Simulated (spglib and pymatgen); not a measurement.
LaFe₂AsN: one structure

```cif
data_As4Fe8La4N4
_chemical_formula_sum 'La4 Fe8 As4 N4'
_space_group_name_H-M_alt 'Cmcm'
_space_group_IT_number 63
_space_group_name_Hall '-C 2c 2'
_cell_length_a 3.78901
_cell_length_b 11.09632
_cell_length_c 7.11288
_cell_angle_alpha 90.000
_cell_angle_beta 90.000
_cell_angle_gamma 90.000
loop_
_space_group_symop_operation_xyz
  'x, y, z'
  '-x, -y, -z'
  '-x, -y, z+1/2'
  'x, y, -z+1/2'
  'x, -y, -z'
  '-x, y, z'
  '-x, y, -z+1/2'
  'x, -y, z+1/2'
  'x+1/2, y+1/2, z'
  '-x+1/2, -y+1/2, -z'
  '-x+1/2, -y+1/2, z+1/2'
  'x+1/2, y+1/2, -z+1/2'
  'x+1/2, -y+1/2, -z'
  '-x+1/2, y+1/2, z'
  '-x+1/2, y+1/2, -z+1/2'
  'x+1/2, -y+1/2, z+1/2'
loop_
_atom_site_label
_atom_site_type_symbol
_atom_site_symmetry_multiplicity
_atom_site_Wyckoff_symbol
_atom_site_fract_x
_atom_site_fract_y
_atom_site_fract_z
_atom_site_occupancy
La1 La 4 c 0.00000 0.54044 0.25000 1
Fe1 Fe 8 f 0.00000 0.16883 0.55549 1
As1 As 4 c 0.00000 0.26738 0.25000 1
N1 N 4 a 0.00000 0.00000 0.00000 1
```

### Question
Compute the powder pattern for neutron radiation (λ = 1.5401 Å).

### Answer
Simulated powder pattern, neutron, λ = 1.5401 Å (kinematic, ideal powder, no thermal factors, coherent scattering alone; the 30 strongest lines at most, above 1 %, up to 2θ = 90°):

```csv
2θ (°),d (Å),I/Imax (%),hkl
24.80,3.586,15,(110)
33.83,2.647,15,(130)
34.67,2.584,20,(041)
35.51,2.525,100,(112)
36.17,2.481,21,(131)
41.37,2.180,16,(023)
45.83,1.978,35,(113)
47.42,1.915,9.3,(150)
47.97,1.895,43,(200)
49.21,1.849,12,(060)
51.32,1.778,16,(004)
51.70,1.766,13,(133)
54.35,1.686,41,(152)
55.98,1.641,30,(062)
60.53,1.528,15,(241)
61.91,1.497,10,(044)
62.25,1.490,15,(153)
63.55,1.462,16,(170)
65.04,1.432,20,(171)
65.16,1.430,16,(223)
71.17,1.323,14,(260)
72.87,1.297,19,(204)
74.94,1.266,17,(045)
76.76,1.240,38,(262)
80.06,1.197,15,(083)
81.19,1.183,28,(312)
81.93,1.175,14,(244)
85.96,1.129,12,(174)
86.34,1.126,7.4,(116)
87.94,1.109,14,(313)
```

The structure is the DFT-relaxed one (GGA, GGA+U or r2SCAN) of Materials Project entry mp-1078491. (spglib and pymatgen; tolerance 0.01 Å.)
